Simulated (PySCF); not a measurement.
SMILES CC(C)O (PBE0/def2-SVP optimised geometry):

```
12

C     -1.398     0.208     0.000
C      0.124     0.208     0.000
C      0.703    -1.192     0.001
O      0.635     0.858    -1.143
H     -1.802    -0.301     0.889
H     -1.778    -0.303    -0.899
H     -1.794     1.237     0.000
H      0.472     0.726     0.920
H      0.366    -1.742    -0.891
H      1.802    -1.149    -0.021
H      0.392    -1.750     0.897
H      0.274     1.750    -1.164
```

Calculation: PySCF 2.14.0 with PBE0/def2-TZVP.

**Question.** What are the frontier orbital energies and the dipole moment?

**Answer.** HOMO-2 -9.97 eV, HOMO-1 -9.14 eV, HOMO -7.75 eV, LUMO 0.94 eV, LUMO+1 2.09 eV; dipole moment 1.56 D.

On the same geometry PBE/def2-TZVP in PySCF gives HOMO-2 -8.46 eV, HOMO-1 -7.63 eV, HOMO -6.11 eV, LUMO 0.11 eV, LUMO+1 1.24 eV; dipole moment 1.48 D.

Meta-Löwdin charges at PBE0/def2-TZVP: C1 -0.36, C2 0.15, C3 -0.34, O4 -0.55, H5 0.12, H6 0.11, H7 0.10, H8 0.08, H9 0.11, H10 0.12, H11 0.11, H12 0.33.
